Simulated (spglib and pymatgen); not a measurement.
```cif
data_Br12Gd8N4
_chemical_formula_sum 'Gd8 Br12 N4'
_space_group_name_H-M_alt 'P-1'
_space_group_IT_number 2
_space_group_name_Hall '-P 1'
_cell_length_a 8.33107
_cell_length_b 8.39223
_cell_length_c 10.33896
_cell_angle_alpha 106.838
_cell_angle_beta 104.198
_cell_angle_gamma 98.805
loop_
_atom_site_label
_atom_site_type_symbol
_atom_site_symmetry_multiplicity
_atom_site_Wyckoff_symbol
_atom_site_fract_x
_atom_site_fract_y
_atom_site_fract_z
_atom_site_occupancy
Gd1 Gd 2 i 0.09830 0.84040 0.27050 1
Gd2 Gd 2 i 0.42570 0.08010 0.64100 1
Gd3 Gd 2 i 0.30100 0.24080 0.32290 1
Gd4 Gd 2 i 0.84590 0.07800 0.05980 1
Br1 Br 2 i 0.26760 0.23890 0.88080 1
Br2 Br 2 i 0.53300 0.13980 0.17170 1
Br3 Br 2 i 0.28200 0.68720 0.09170 1
Br4 Br 2 i 0.42660 0.42710 0.63220 1
Br5 Br 2 i 0.04590 0.43930 0.25200 1
Br6 Br 2 i 0.07780 0.84220 0.56030 1
N1 N 2 i 0.34850 0.02300 0.40550 1
N2 N 2 i 0.09850 0.02740 0.14750 1
```

**Question.** Decompose the zone-centre vibrations into irreducible representations and say which are IR or Raman active.

**Answer.** Point group -1, 24 atoms in the primitive cell, 72 modes. Γ = 36Ag + 36Au. Acoustic: 3Au. IR active: 33Au. Raman active: 36Ag. Silent: none. (Labels as in phonopy's character tables, standard setting.)

Coordinates from mp-505435 of the Materials Project (computed, not measured). Worked out with spglib and pymatgen to 0.01 Å.
